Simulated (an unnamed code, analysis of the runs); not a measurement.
# chain of 1 furan ring with thiolate ends, between Au (111) faces with adatoms

Aim: how well does this molecule conduct, and through which levels?

Main program and level: unnamed code; DFT PBE, plane waves, PAW; relaxation of a junction, electrodes held but for their tips, in the first sound run; inputs show where later runs differ.

### 1. The starting structure

The cell holds 56 atoms: 47 Au, 2 S, 4 C, 1 O and 2 H. Its edges and angles: a = 8.825 Å, b = 8.825 Å, c = 21.419 Å, α = 90.0°, β = 90.0°, γ = 60.0°. Electrodes: Au (111) 3x3 face with an adatom; the apex atoms were set 7.345 Å apart; the free molecule is Sc1ccc(S)o1. Regions: lower lead, 28 atoms (28 Au); bridge, 9 atoms (2 S, 4 C, 1 O and 2 H); upper lead, 19 atoms (19 Au). The structure is stacked along c, and the current runs across the ab planes.

### 2. Relaxation of the scattering region

The bridge and the electrodes' tips relax, while 45 atoms stay at the lead's spacing, so that the ends still repeat as a lead.

File input.yaml:

```yaml
crystal:
  lattice:
    - [8.8246926292, 0.0, 0.0]
    - [4.4123463146, 7.6424079975, 0.0]
    - [0.0, 0.0, 21.418998471]
  atoms:
    - { symbol: Au, position: [0.833333333, 0.833333333, 0.0] }
    - { symbol: Au, position: [0.833333333, 0.166666667, 0.0] }
    - { symbol: Au, position: [0.833333333, 0.5, 0.0] }
    - { symbol: Au, position: [0.166666667, 0.833333333, 0.0] }
    - { symbol: Au, position: [0.166666667, 0.166666667, 0.0] }
    - { symbol: Au, position: [0.166666667, 0.5, 0.0] }
    - { symbol: Au, position: [0.5, 0.833333333, 0.0] }
    - { symbol: Au, position: [0.5, 0.166666667, 0.0] }
    - { symbol: Au, position: [0.5, 0.5, 0.0] }
    - { symbol: Au, position: [0.944444444, 0.944444444, 0.112133026] }
    - { symbol: Au, position: [0.944444444, 0.277777778, 0.112133026] }
    - { symbol: Au, position: [0.944444444, 0.611111111, 0.112133026] }
    - { symbol: Au, position: [0.277777778, 0.944444444, 0.112133026] }
    - { symbol: Au, position: [0.277777778, 0.277777778, 0.112133026] }
    - { symbol: Au, position: [0.277777778, 0.611111111, 0.112133026] }
    - { symbol: Au, position: [0.611111111, 0.944444444, 0.112133026] }
    - { symbol: Au, position: [0.611111111, 0.277777778, 0.112133026] }
    - { symbol: Au, position: [0.611111111, 0.611111111, 0.112133026] }
    - { symbol: Au, position: [0.055555556, 0.055555556, 0.224266053] }
    - { symbol: Au, position: [0.055555556, 0.388888889, 0.224266053] }
    - { symbol: Au, position: [0.055555556, 0.722222222, 0.224266053] }
    - { symbol: Au, position: [0.388888889, 0.055555556, 0.224266053] }
    - { symbol: Au, position: [0.388888889, 0.388888889, 0.224266053] }
    - { symbol: Au, position: [0.388888889, 0.722222222, 0.224266053] }
    - { symbol: Au, position: [0.722222222, 0.055555556, 0.224266053] }
    - { symbol: Au, position: [0.722222222, 0.388888889, 0.224266053] }
    - { symbol: Au, position: [0.722222222, 0.722222222, 0.224266053] }
    - { symbol: Au, position: [0.5, 0.5, 0.328549767] }
    - { symbol: S, position: [0.252349066, 0.500000968, 0.365680407] }
    - { symbol: C, position: [0.297141388, 0.500001516, 0.444672025] }
    - { symbol: C, position: [0.200590437, 0.500001566, 0.495251562] }
    - { symbol: C, position: [0.293245673, 0.500001339, 0.549280318] }
    - { symbol: C, position: [0.441421061, 0.500001411, 0.528724109] }
    - { symbol: O, position: [0.443412778, 0.500001353, 0.465045537] }
    - { symbol: S, position: [0.607751157, 0.500001485, 0.57236175] }
    - { symbol: H, position: [0.078164366, 0.500001525, 0.493313991] }
    - { symbol: H, position: [0.255956669, 0.500001364, 0.597346163] }
    - { symbol: Au, position: [0.5, 0.5, 0.671450233] }
    - { symbol: Au, position: [0.277777778, 0.277777778, 0.775733947] }
    - { symbol: Au, position: [0.277777778, 0.611111111, 0.775733947] }
    - { symbol: Au, position: [0.277777778, 0.944444444, 0.775733947] }
    - { symbol: Au, position: [0.611111111, 0.277777778, 0.775733947] }
    - { symbol: Au, position: [0.611111111, 0.611111111, 0.775733947] }
    - { symbol: Au, position: [0.611111111, 0.944444444, 0.775733947] }
    - { symbol: Au, position: [0.944444444, 0.277777778, 0.775733947] }
    - { symbol: Au, position: [0.944444444, 0.611111111, 0.775733947] }
    - { symbol: Au, position: [0.944444444, 0.944444444, 0.775733947] }
    - { symbol: Au, position: [0.388888889, 0.388888889, 0.887866974] }
    - { symbol: Au, position: [0.388888889, 0.722222222, 0.887866974] }
    - { symbol: Au, position: [0.388888889, 0.055555556, 0.887866974] }
    - { symbol: Au, position: [0.722222222, 0.388888889, 0.887866974] }
    - { symbol: Au, position: [0.722222222, 0.722222222, 0.887866974] }
    - { symbol: Au, position: [0.722222222, 0.055555556, 0.887866974] }
    - { symbol: Au, position: [0.055555556, 0.388888889, 0.887866974] }
    - { symbol: Au, position: [0.055555556, 0.722222222, 0.887866974] }
    - { symbol: Au, position: [0.055555556, 0.055555556, 0.887866974] }
kpoints:
  mp_grid: { grid: [2, 2, 1] }
scf:
  occupations: { method: fermi_dirac, width: 0.1 }
hamiltonian:
  xc: pbe
relax:
  constraints:
    - { sites: [0, 1, 2, 3, 4, 5, 6, 7, 8, 9, 10, 11, 12, 13, 14, 15, 16, 17, 18, 19, 20, 21, 22, 23, 24, 25, 26, 38, 39, 40, 41, 42, 43, 44, 45, 46, 47, 48, 49, 50, 51, 52, 53, 54, 55] }
  f_tol: 0.05
  max_steps: 35
```

Command:

```bash
$ dft run input.yaml --threads 4 --pin off --max-ram 16384MiB --backend cpu --events-out ev --progress --plain --runs-dir out
```

The runs that follow: transmission; conductance and thermopower from T(E); the free molecule.

What does the calculation give for the conductance, PBE?

The junction conducts 0.740 G₀ at 300 K, a large value for a molecule. The thermopower is positive: weighted over the thermal window, the transmission is larger below the Fermi level than above it, as where filled levels of the molecule and its contacts carry the current. In the first junction the transmission at the Fermi level is large, so states of the bridge and its contacts reach the Fermi level; how far they do hangs on a level alignment that a semilocal functional gives only roughly.

| Item | Value |
| --- | --- |
| HOMO-LUMO gap of the free, neutral molecule | 3.51 eV |
| conductance, PBE | 0.740 G₀ (one error term of 53 %, so a rough value at best) |
| thermopower, PBE | 10.8 μV/K (rough, as the conductance is) |

The mesh of 4 × 4 points across the current is coarse: where the lead's channel count steps, T(E) can show bumps that belong to the mesh. Transport is coherent and elastic here: the atoms are frozen, so scattering by vibrations plays no part. The free region is short: held atoms still bear up to 0.8 eV/Å after a relaxation. Spin-orbit coupling is left out, which matters for the bands of heavy atoms. In 1 run the program finds the step of the lead's Hamiltonian too large, so longer leads may change the transmission. One term of the program's error estimate for a conductance, of a junction or of the perfect wire, reaches 53 % in this session. A cell with an odd number of electrons ran without spin; a level of the scatterer near the Fermi level could split if spin were allowed.

Wall times in the study that this comes from, which may hold more runs than are used here (unnamed code, PBE, cutoff 420 eV), all on 4 threads of Intel Xeon Platinum 8259CL at 2.50GHz (Skylake/Cascade Lake), shared host:

| run | formula | atoms | k-mesh | wall time |
| --- | --- | --- | --- | --- |
| relaxation of atoms | H4C4S2O | 11 | 1×1×1 | 26 s |
| relaxation of atoms | H2Au47C4S2O | 56 | 2×2×1 | 9.8 min |
| SCF, transmission and DOS | H2Au47C4S2O | 56 | 4×4×1 | 2.4 h |

[Logs are printed without paths, hosts, clocks, repeated set-up lines and the standing remarks that a program may print on its own settings, such as how far it seeks lower states.]

[Hosts, paths, dates, database ids (printed as entryN), source tags and the programs' standing remarks are cut or masked in the printed files.]
